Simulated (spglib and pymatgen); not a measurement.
CsCu2Br3 in Cmcm

Space group Cmcm (No. 63); a = 10.1305 Å, b = 12.6437 Å, c = 5.5367 Å, α = β = γ = 90.00°

```
atom  site  symmetry       x       y       z
----  ----  --------  ------  ------  ------
Cs      4c       m2m  0.0000  0.6794  0.2500
Cu      8e       2..  0.1503  0.0000  0.0000
Br      4c       m2m  0.0000  0.1178  0.2500
Br      8g       ..m  0.2206  0.3805  0.2500
```

Q: Do the factor-group analysis of the Γ-point phonons.

A: Point group mmm, 12 atoms in the primitive cell, 36 modes. Γ = 5Ag + 6B1g + 3B2g + 4B3g + 2Au + 5B1u + 6B2u + 5B3u. Acoustic: B1u + B2u + B3u. IR active: 4B1u + 5B2u + 4B3u. Raman active: 5Ag + 6B1g + 3B2g + 4B3g. Silent: 2Au. (Labels as in phonopy's character tables, standard setting.)

Structure: Materials Project mp-23017, relaxed with DFT. Worked out with spglib and pymatgen to 0.01 Å.
